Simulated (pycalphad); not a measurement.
CALPHAD calculation (pycalphad, COST 507 light-alloy database (1999)), 1 atm. The database dates from 1999; later assessments differ in places, in temperatures and in the compounds included. Phase fractions are per mole of atoms.

Task: Give the equilibrium state of Al-2.04Sn-0.79Zn (at.%) at 360 K.

Result: 
```
T = 360.00 K, P = 101325 Pa, N = 1 mol of atoms
G = -10579 J/mol, H = 1646 J/mol, S = 33.96 J/(mol K)  (SER reference)
chemical potentials (J/mol): Al -10359, Sn -18596, Zn -16860
phase             fraction      x(Al)      x(Sn)      x(Zn)
FCC_A1              0.9795     0.9920   3.44e-07     0.0080
BCT_A5              0.0205   0.000977     0.9975     0.0015
```

Task: Give the equilibrium state of Al-2.04Sn-0.79Zn (at.%) at 580 K.

Result: 
```
T = 580.00 K, P = 101325 Pa, N = 1 mol of atoms
G = -19560 J/mol, H = 7690 J/mol, S = 46.98 J/(mol K)  (SER reference)
chemical potentials (J/mol): Al -19105, Sn -34006, Zn -38213
phase             fraction      x(Al)      x(Sn)      x(Zn)
FCC_A1              0.9782     0.9923   0.000154     0.0076
LIQUID              0.0218     0.0471     0.9307     0.0222
```

FCC_A1 is fcc; BCT_A5 is bct (Sn).
